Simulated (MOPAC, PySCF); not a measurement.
C8H7Al, SMILES `[CH]1=Cc2cccc[c]2[AlH]1`, neutral singlet in the gas phase. 

Cartesian coordinates (Å):
```xyz
16

C     -2.6482    -0.6933    -0.0961
C     -1.4571    -1.3057    -0.2939
C     -0.1783    -0.5624    -0.1410
C      1.0616    -1.1688    -0.3387
C      2.2354    -0.4242    -0.1821
C      2.1703     0.9198     0.1703
C      0.9235     1.5299     0.3692
C     -0.2582     0.8092     0.2191
Al    -2.1835     1.1388     0.3669
H     -3.5691    -1.2696    -0.2167
H     -1.3749    -2.3661    -0.5730
H      1.1156    -2.2258    -0.6160
H      3.2060    -0.9019    -0.3376
H      3.0896     1.4983     0.2916
H      0.8924     2.5885     0.6461
H     -3.0250     2.4333     0.7319
```
Charge 0, multiplicity 1.

All levels are single points at this geometry (PBE0-D3(BJ)/def2-SVP); Pople sets use spherical d functions. Orbital energies aren't observables, and empty levels follow the basis.

```tsv
level	HOMO (eV)	LUMO (eV)	gap (eV)	dipole (D)	vertical IE, Delta-SCF (eV)
PBE0-D3(BJ)/def2-TZVP in PySCF	-6.47	-2.07	4.40	0.41	8.10
B3LYP/3-21G in PySCF	-6.03	-2.06	3.97	0.51	–
PBE/6-31G* in PySCF	-5.30	-2.63	2.67	0.72	7.86
SVWN5/6-31G* in PySCF	-5.48	-2.84	2.64	0.75	8.09
HF/3-21G in PySCF	-8.09	1.04	9.14	0.21	–
PM7 in MOPAC	-9.17	-0.89	8.28	1.21	–
```
